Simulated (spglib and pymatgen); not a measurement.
Space group P4mm (No. 99); a = b = 4.0651 Å, c = 5.4611 Å, α = β = γ = 90.00°

```
atom  site  symmetry       x       y       z
----  ----  --------  ------  ------  ------
Sm      1b       4mm  0.5000  0.5000  0.7015
Si      1a       4mm  0.0000  0.0000  0.9660
Pt      2c      2mm.  0.0000  0.5000  0.1957
Pt      1a       4mm  0.0000  0.0000  0.5494
```

All Si atoms are moved by 0.15 Å along [010], the rest is kept.

**Question.** Give the symmetry of the changed crystal and its independent sites.

**Answer.** Monoclinic, point group m (order 2, from 8), Pearson symbol mP5. (No energy is implied.) Sites in one of the equivalent settings:

Space group Pm (No. 6); a = 4.0651 Å, b = 4.0651 Å, c = 5.4611 Å, α = 90.00°, β = 90.00°, γ = 90.00°

```tsv
atom	site	symmetry	x	y	z
Sm	1b	m	0.5000	0.5000	0.7015
Si	1a	m	0.0369	0.0000	0.9660
Pt	1b	m	0.0000	0.5000	0.1957
Pt	1a	m	0.5000	0.0000	0.1957
Pt	1a	m	0.0000	0.0000	0.5494
```

Structure: Materials Project mp-1207210, relaxed with DFT. (spglib and pymatgen; tolerance 0.01 Å.)
